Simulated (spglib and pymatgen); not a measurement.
Total pair distribution g(r) of the ideal crystal, all pairs weighted alike, broadened by a Gaussian of σ = 0.08 Å:

(r (Å), g(r)): (2.0, 0.00); (2.1, 0.02); (2.2, 0.23); (2.3, 0.96); (2.4, 1.92); (2.5, 2.07); (2.6, 0.89); (2.7, 0.29); (2.8, 1.20); (2.9, 2.54); (3.0, 2.80); (3.1, 2.48); (3.2, 2.17); (3.3, 1.74); (3.4, 0.62); (3.5, 0.09); (3.6, 0.22); (3.7, 0.33); (3.8, 0.18); (3.9, 0.43); (4.0, 0.81); (4.1, 1.37); (4.2, 1.37); (4.3, 1.06); (4.4, 0.66); (4.5, 0.24); (4.6, 0.49); (4.7, 0.98); (4.8, 1.04); (4.9, 0.82); (5.0, 1.16); (5.1, 1.34); (5.2, 1.46); (5.3, 1.76); (5.4, 1.05); (5.5, 0.77); (5.6, 0.96); (5.7, 1.09); (5.8, 1.16); (5.9, 1.20); (6.0, 0.78)

**Question.** To which candidate does the pair distribution belong?
A) Y2GaNi2, Immm (No. 71), a = 4.1712 Å, b = 5.3309 Å, c = 8.2487 Å, α = β = γ = 90.00°
B) Nd3Ga10Ni, Pmmm (No. 47), a = 4.2401 Å, b = 4.2477 Å, c = 15.1795 Å, α = β = γ = 90.00°
C) Nd2Ni2Sn, Immm (No. 71), a = 4.3513 Å, b = 5.7098 Å, c = 8.5682 Å, α = β = γ = 90.00°
D) NdGa4Ni, Cmcm (No. 63), a = 4.1343 Å, b = 15.5844 Å, c = 6.5353 Å, α = β = γ = 90.00°

**Answer.** D, NdGa4Ni, Cmcm (No. 63), a = 4.1343 Å, b = 15.5844 Å, c = 6.5353 Å, α = β = γ = 90.00°

Other candidates: Y2GaNi2, DFT-relaxed, Materials Project mp-1070755; Nd3Ga10Ni, DFT-relaxed, Materials Project mp-1104426; Nd2Ni2Sn, DFT-relaxed, Materials Project mp-1207129.

Coordinates from mp-1102540 of the Materials Project (computed, not measured). Worked out with spglib and pymatgen to 0.01 Å.
